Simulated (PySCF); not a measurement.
Gas-phase reaction: 3 C2H4 ⇌ C6H6 + 3 H2

Energies from PySCF, thermal terms from the rigid-rotor harmonic-oscillator model, ideal gas at 1 bar. Table values come from the NASA 1993 polynomials. † marks an energy on the PBE0/def2-TZVP geometry and frequencies; other levels use their own. MP2 freezes the core. 6-31G* has spherical d functions here. All species are closed-shell singlets. B3LYP is the form with VWN-RPA correlation. MP2 isn't extrapolated to the basis-set limit; its ΔH°(298 K) is -116.0 kJ in def2-SVP and -118.1 kJ in def2-TZVPP. The harmonic model lacks anharmonicity and excited electronic states, which grow with temperature; levels with a mode under 35 cm⁻¹ are left out.

```json
[
 {"level": "table", "ΔH°(298 K), kJ": "-74.6", "minus table": "-", "ΔG°(800 K), kJ": "-88.6"},
 {"level": "B3LYP/6-31G*", "ΔH°(298 K), kJ": "-83.9", "minus table": "-9.3", "ΔG°(800 K), kJ": "-97.2"},
 {"level": "MP2/def2-SVP†", "ΔH°(298 K), kJ": "-116.0", "minus table": "-41.4", "ΔG°(800 K), kJ": "-129.8"},
 {"level": "LDA/def2-TZVP†", "ΔH°(298 K), kJ": "-122.3", "minus table": "-47.7", "ΔG°(800 K), kJ": "-136.1"},
 {"level": "ωB97M-V/def2-TZVP†", "ΔH°(298 K), kJ": "-76.3", "minus table": "-1.7", "ΔG°(800 K), kJ": "-90.1"},
 {"level": "ωB97X-V/def2-TZVP†", "ΔH°(298 K), kJ": "-77.0", "minus table": "-2.4", "ΔG°(800 K), kJ": "-90.9"}
]
```
